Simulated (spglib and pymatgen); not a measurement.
HoInCo₂: a form to analyse

```cif
data_Co4Ho2In2
_chemical_formula_sum 'Ho2 In2 Co4'
_space_group_name_H-M_alt 'Pmma'
_space_group_IT_number 51
_space_group_name_Hall '-P 2a 2a'
_cell_length_a 4.99119
_cell_length_b 4.04744
_cell_length_c 7.06644
_cell_angle_alpha 90.000
_cell_angle_beta 90.000
_cell_angle_gamma 90.000
loop_
_atom_site_label
_atom_site_type_symbol
_atom_site_symmetry_multiplicity
_atom_site_Wyckoff_symbol
_atom_site_fract_x
_atom_site_fract_y
_atom_site_fract_z
_atom_site_occupancy
Ho1 Ho 2 f 0.25000 0.50000 0.72174 1
In1 In 2 e 0.25000 0.00000 0.34924 1
Co1 Co 2 a 0.00000 0.00000 0.00000 1
Co2 Co 2 f 0.25000 0.50000 0.09554 1
```

List the strongest reflections for Cu Kα radiation (λ = 1.54184 Å).

Simulated powder pattern, Cu Kα, λ = 1.54184 Å (kinematic, ideal powder, no thermal factors, no anomalous dispersion; the 30 strongest lines at most, above 1 %, up to 2θ = 90°):

| 2θ (°) | I/Imax (%) | hkl |
|---|---|---|
| 25.21 | 9.5 | (002) |
| 31.14 | 100 | (111) |
| 33.67 | 20 | (012) |
| 35.99 | 28 | (200) |
| 38.21 | 17 | (003) |
| 38.25 | 6.9 | (201) |
| 38.32 | 60 | (112) |
| 42.43 | 25 | (103) |
| 42.56 | 13 | (210) |
| 44.44 | 21 | (202) |
| 44.54 | 17 | (211) |
| 44.78 | 31 | (020) |
| 48.28 | 17 | (113) |
| 58.74 | 13 | (220) |
| 60.07 | 5.9 | (114) |
| 60.30 | 8.9 | (023) |
| 61.69 | 14 | (311) |
| 63.40 | 15 | (123) |
| 64.93 | 13 | (222) |
| 66.25 | 11 | (312) |
| 69.07 | 4.6 | (105) |
| 69.12 | 5.6 | (303) |
| 69.16 | 11 | (214) |
| 70.59 | 5.6 | (015) |
| 73.51 | 4.7 | (313) |
| 74.01 | 8.5 | (131) |
| 76.31 | 6.0 | (400) |
| 78.23 | 6.9 | (132) |
| 86.16 | 5.1 | (125) |
| 86.21 | 6.2 | (323) |

The structure is the DFT-relaxed one (GGA, GGA+U or r2SCAN) of Materials Project entry mp-1079173. By spglib and pymatgen, symprec 0.01 Å.
